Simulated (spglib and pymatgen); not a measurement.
```cif
data_Nb24P8
_chemical_formula_sum 'Nb24 P8'
_space_group_name_H-M_alt 'I-4'
_space_group_IT_number 82
_space_group_name_Hall 'I -4'
_cell_length_a 10.22196
_cell_length_b 10.22196
_cell_length_c 5.10482
_cell_angle_alpha 90.000
_cell_angle_beta 90.000
_cell_angle_gamma 90.000
loop_
_atom_site_label
_atom_site_type_symbol
_atom_site_symmetry_multiplicity
_atom_site_Wyckoff_symbol
_atom_site_fract_x
_atom_site_fract_y
_atom_site_fract_z
_atom_site_occupancy
Nb1 Nb 8 g 0.08381 0.09985 0.75661 1
Nb2 Nb 8 g 0.35779 0.01950 0.01753 1
Nb3 Nb 8 g 0.18593 0.21725 0.25604 1
P1 P 8 g 0.20679 0.46734 0.01806 1
```

Task: Compute the powder pattern for neutron radiation (λ = 1.5401 Å).

Result: Simulated powder pattern, neutron, λ = 1.5401 Å (kinematic, ideal powder, no thermal factors, coherent scattering alone; the 30 strongest lines at most, above 1 %, up to 2θ = 90°):

```json
[
 {"2θ (°)": "36.20", "d (Å)": "2.478", "I/Imax (%)": "88", "hkl": "(321)+(231)"},
 {"2θ (°)": "37.28", "d (Å)": "2.409", "I/Imax (%)": "40", "hkl": "(330)"},
 {"2θ (°)": "37.32", "d (Å)": "2.407", "I/Imax (%)": "60", "hkl": "(112)"},
 {"2θ (°)": "39.38", "d (Å)": "2.286", "I/Imax (%)": "39", "hkl": "(420)+(240)"},
 {"2θ (°)": "39.42", "d (Å)": "2.283", "I/Imax (%)": "16", "hkl": "(202)"},
 {"2θ (°)": "40.40", "d (Å)": "2.230", "I/Imax (%)": "100", "hkl": "(141)+(411)"},
 {"2θ (°)": "43.35", "d (Å)": "2.085", "I/Imax (%)": "45", "hkl": "(222)"},
 {"2θ (°)": "45.18", "d (Å)": "2.005", "I/Imax (%)": "33", "hkl": "(150)+(510)"},
 {"2θ (°)": "45.21", "d (Å)": "2.003", "I/Imax (%)": "30", "hkl": "(312)+(132)"},
 {"2θ (°)": "47.88", "d (Å)": "1.898", "I/Imax (%)": "16", "hkl": "(341)+(501)"},
 {"2θ (°)": "57.69", "d (Å)": "1.596", "I/Imax (%)": "22", "hkl": "(161)+(611)"},
 {"2θ (°)": "63.66", "d (Å)": "1.460", "I/Imax (%)": "11", "hkl": "(361)+(631)"},
 {"2θ (°)": "63.71", "d (Å)": "1.459", "I/Imax (%)": "37", "hkl": "(323)+(233)"},
 {"2θ (°)": "64.37", "d (Å)": "1.446", "I/Imax (%)": "22", "hkl": "(550)+(170)"},
 {"2θ (°)": "64.40", "d (Å)": "1.445", "I/Imax (%)": "20", "hkl": "(532)+(352)"},
 {"2θ (°)": "65.84", "d (Å)": "1.417", "I/Imax (%)": "21", "hkl": "(602)"},
 {"2θ (°)": "66.58", "d (Å)": "1.403", "I/Imax (%)": "36", "hkl": "(143)+(413)"},
 {"2θ (°)": "68.66", "d (Å)": "1.365", "I/Imax (%)": "13", "hkl": "(262)+(622)"},
 {"2θ (°)": "69.33", "d (Å)": "1.354", "I/Imax (%)": "25", "hkl": "(721)+(271)"},
 {"2θ (°)": "72.14", "d (Å)": "1.308", "I/Imax (%)": "16", "hkl": "(503)+(343)"},
 {"2θ (°)": "74.23", "d (Å)": "1.276", "I/Imax (%)": "25", "hkl": "(004)"},
 {"2θ (°)": "74.80", "d (Å)": "1.268", "I/Imax (%)": "19", "hkl": "(561)+(651)"},
 {"2θ (°)": "75.50", "d (Å)": "1.258", "I/Imax (%)": "52", "hkl": "(552)+(712)"},
 {"2θ (°)": "76.81", "d (Å)": "1.240", "I/Imax (%)": "10", "hkl": "(280)+(820)"},
 {"2θ (°)": "76.84", "d (Å)": "1.239", "I/Imax (%)": "27", "hkl": "(462)+(642)"},
 {"2θ (°)": "77.48", "d (Å)": "1.230", "I/Imax (%)": "22", "hkl": "(741)+(471)"},
 {"2θ (°)": "80.19", "d (Å)": "1.196", "I/Imax (%)": "13", "hkl": "(163)+(613)"},
 {"2θ (°)": "82.77", "d (Å)": "1.165", "I/Imax (%)": "32", "hkl": "(831)+(381)"},
 {"2θ (°)": "86.13", "d (Å)": "1.128", "I/Imax (%)": "20", "hkl": "(334)"},
 {"2θ (°)": "87.43", "d (Å)": "1.114", "I/Imax (%)": "21", "hkl": "(424)+(244)"}
]
```

Coordinates from mp-1106162 of the Materials Project (computed, not measured). Worked out with spglib and pymatgen to 0.01 Å.
